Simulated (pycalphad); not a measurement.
Effect of Zn content in Mg-Zn-Cu

All values are pycalphad results on the COST 507 light-alloy database (1999) (1 atm), not direct measurements. These are 1990s assessments: newer ones move some temperatures and phases. Amounts are mole fractions of atoms.

| alloy | liquidus (°C) | first solid | solidus (°C) | phases at 152 °C |
|---|---|---|---|---|
| Mg-0.19Zn-11.43Cu (at.%) | 540 | hcp | 460 | hcp 0.66, CUMG2 0.34, LAVES_C15 under 0.01 |
| Mg-0.78Zn-11.43Cu (at.%) | 536 | hcp | 440 | hcp 0.66, CUMG2 0.32, LAVES_C15 0.02 |
| Mg-1.17Zn-11.43Cu (at.%) | 533 | hcp | 440 | hcp 0.66, CUMG2 0.31, LAVES_C15 0.03 |
| Mg-1.56Zn-11.43Cu (at.%) | (withheld) | hcp | 440 | (withheld) |
| Mg-3.12Zn-11.43Cu (at.%) | 517 | hcp | 440 | hcp 0.65, CUMG2 0.26, LAVES_C15 0.09 |

Task: Some entries are withheld; supply them.

Result: 
- Mg-1.56Zn-11.43Cu (at.%), liquidus (°C): 530
- Mg-1.56Zn-11.43Cu (at.%), phases at 152 °C: hcp 0.65, CUMG2 0.30, LAVES_C15 0.04

Database names, with the compositions (at.%) that they take in these runs: CUMG2: Mg 67 Cu 33; LAVES_C15: Zn 32-36 Mg 33 Cu 30-34.
